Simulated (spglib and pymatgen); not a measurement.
Film: TmAgGe, P-62m (No. 189), a = b = 7.0489 Å, c = 4.1555 Å, α = β = 90.00°, γ = 120.00°.

Substrate: MgO, Fm-3m (No. 225), a = b = c = 4.1940 Å, α = β = γ = 90.00°; face (111).

Find a small coincidence cell for low-index faces of TmAgGe on MgO (111), and its misfit.

One answer among several that fit: lattice matching after Zur and McGill, cells up to 250 Å², about 3 % in length and 1 % in angle, strain as put on the film; geometry alone, chemistry at the interface ignored.

```json
[
 {"film face": "(001)", "film meshes": "3", "substrate meshes": "16", "area (Å²)": "121.9", "side 1 (Å)": "11.86", "side 2 (Å)": "11.86", "angle (°)": "60.0", "strain 1 (%)": "-2.8", "strain 2 (%)": "-2.8"},
 {"film face": "(100)", "film meshes": "8", "substrate meshes": "31", "area (Å²)": "236.1", "side 1 (Å)": "10.69", "side 2 (Å)": "22.39", "angle (°)": "80.5", "strain 1 (%)": "-1.9", "strain 2 (%)": "+2.7"},
 {"film face": "(110)", "film meshes": "none", "substrate meshes": "–", "area (Å²)": "–", "side 1 (Å)": "–", "side 2 (Å)": "–", "angle (°)": "–", "strain 1 (%)": "–", "strain 2 (%)": "–"},
 {"film face": "(101)", "film meshes": "none", "substrate meshes": "–", "area (Å²)": "–", "side 1 (Å)": "–", "side 2 (Å)": "–", "angle (°)": "–", "strain 1 (%)": "–", "strain 2 (%)": "–"}
]
```

MgO: Structure: Materials Project mp-1265, relaxed with DFT.

The structure is the DFT-relaxed one (GGA, GGA+U or r2SCAN) of Materials Project entry mp-1078772. By spglib and pymatgen, symprec 0.01 Å.
